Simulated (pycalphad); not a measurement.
All values are pycalphad results on the COST 507 light-alloy database (1999) (1 atm), not direct measurements. No gas phase is included, though pure Mg would boil below 1377 °C. The database dates from 1999; later assessments differ in places, in temperatures and in the compounds included. The system is extrapolated from its subsystems; higher-order compounds may be missing. Kinetics are ignored, which matters at the lower temperatures.

# Mg-0.51Al-0.4Fe-0.46Mn (at.%): equilibrium cooling sequence

```json
[
 {"T (°C)": "1298.3", "phases above": "LIQUID", "phases below": "BCC_A2 + LIQUID"},
 {"T (°C)": "932.6", "phases above": "BCC_A2 + LIQUID", "phases below": "BCC_B2 + LIQUID"},
 {"T (°C)": "895.7", "phases above": "BCC_B2 + LIQUID", "phases below": "BCC_A2 + LIQUID"},
 {"T (°C)": "827.6", "phases above": "BCC_A2 + LIQUID", "phases below": "BCC_B2 + LIQUID"},
 {"T (°C)": "648.7", "phases above": "BCC_B2 + LIQUID", "phases below": "BCC_B2 + HCP_A3 + LIQUID"},
 {"T (°C)": "647.0", "phases above": "BCC_B2 + HCP_A3 + LIQUID", "phases below": "BCC_B2 + HCP_A3"},
 {"T (°C)": "602.9", "phases above": "BCC_B2 + HCP_A3", "phases below": "BCC_B2 + CUB_A13 + HCP_A3"}
]
```

Changes were sought between steps of 25 K, so a narrower field can be missed.

BCC_A2 is bcc; BCC_B2 is ordered bcc (B2); HCP_A3 is hcp; CUB_A13 is β-Mn.
